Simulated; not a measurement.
These are the program with frozen-core CCSD(T)/cc-pVTZ // B3LYP-D3(BJ)/def2-TZVP values and carry that method's errors.

Input for the program:
```yaml
crystal:
  periodic: [false, false, false]
  atoms:
    - { symbol: O, position_ang: [1.485606, -1.509093, -1.775758] }
    - { symbol: C, position_ang: [1.123642, -0.94134, -0.830589] }
    - { symbol: C, position_ang: [0.692493, -0.309368, 0.233937] }
    - { symbol: C, position_ang: [-0.751459, 0.090062, 0.397757] }
    - { symbol: O, position_ang: [-0.941857, 1.499929, 0.397423] }
    - { symbol: H, position_ang: [1.419704, -0.049396, 0.991532] }
    - { symbol: H, position_ang: [-1.359812, -0.392381, -0.374622] }
    - { symbol: H, position_ang: [-1.120714, -0.244695, 1.36732] }
    - { symbol: H, position_ang: [-0.547603, 1.856283, -0.407004] }
basis:
  gaussian: { orbitals: cc-pVTZ }
correlation:
  method: ccsd_t
```

Output:

```
Functional definition: HF
1211 factors; integrals over basis functions are off by at most 8.4e-4 eV
mean field evaluation 1: about -7226.5234 eV, gradient 4.1e1 eV
mean field evaluation 2: about -7226.8330 eV, gradient 4.2e1 eV
mean field evaluation 4: about -7230.3714 eV, gradient 4.9e0 eV
mean field evaluation 8: about -7230.4555 eV, gradient 6.4e-1 eV
mean field evaluation 16: about -7230.4586 eV, gradient 3.7e-6 eV
mean field -7230.45862510 eV, -265.7144534916 hartree, gradient 3.7e-6 eV, S^2 0.000000; 0 other end points of the search recorded, 0 dependent functions left out
5 core orbitals not correlated
reference -7230.45862510 eV, -265.7144534916 hartree; 14, 14 occupied and 187, 187 virtual orbitals, 1211 factors
second order -25.73598710 eV of doubles, -0.00000000 eV of singles
cycle   1  -25.34104341 eV  change    3.9e-1 eV  update   1.2e-1
cycle   2  -25.99359188 eV  change   -6.5e-1 eV  update   4.2e-2
cycle   3  -26.17210906 eV  change   -1.8e-1 eV  update   2.0e-2
cycle   4  -26.15756295 eV  change    1.5e-2 eV  update   4.8e-3
cycle   5  -26.15463181 eV  change    2.9e-3 eV  update   1.9e-3
cycle   6  -26.15577862 eV  change   -1.1e-3 eV  update   6.6e-4
cycle   7  -26.15572711 eV  change    5.2e-5 eV  update   3.1e-4
cycle   8  -26.15547952 eV  change    2.5e-4 eV  update   1.3e-4
cycle   9  -26.15548464 eV  change   -5.1e-6 eV  update   7.4e-5
cycle  10  -26.15553277 eV  change   -4.8e-5 eV  update   3.8e-5
cycle  11  -26.15547993 eV  change    5.3e-5 eV  update   2.1e-5
cycle  12  -26.15550139 eV  change   -2.1e-5 eV  update   1.1e-5
perturbative correction -1.17098991 eV, -0.0430330854 hartree
Total energy: -7257.78511640 eV, -266.7186835243 hartree
```

Cost: about 5 core-minutes (a rough figure).
